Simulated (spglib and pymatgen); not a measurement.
# SrMnSbF structure problem

```
SrMnSbF
1.0
    4.45188     0.00000     0.00000
    0.00000     4.45188     0.00000
    0.00000     0.00000     9.60360
Sr Mn Sb F
2 2 2 2
Direct
  0.00000   0.50000   0.86705
  0.50000   0.00000   0.13295
  0.50000   0.50000   0.50000
  0.00000   0.00000   0.50000
  0.00000   0.50000   0.31246
  0.50000   0.00000   0.68754
  0.50000   0.50000   0.00000
  0.00000   0.00000   0.00000
```

Give the reciprocal lattice vectors (with 2π) and the volume of the Brillouin zone.

rows in 1/Å:
```
1.4114  0.0000  0.0000
0.0000  1.4114  0.0000
0.0000  0.0000  0.6543
```

Zone volume 1.303 Å⁻³.

Reduce the Γ-centred 10×10×5 Monkhorst–Pack mesh by symmetry and time reversal: how many points are left?

63 of 500.

Coordinates from mp-1080128 of the Materials Project (computed, not measured). Worked out with spglib and pymatgen to 0.01 Å.
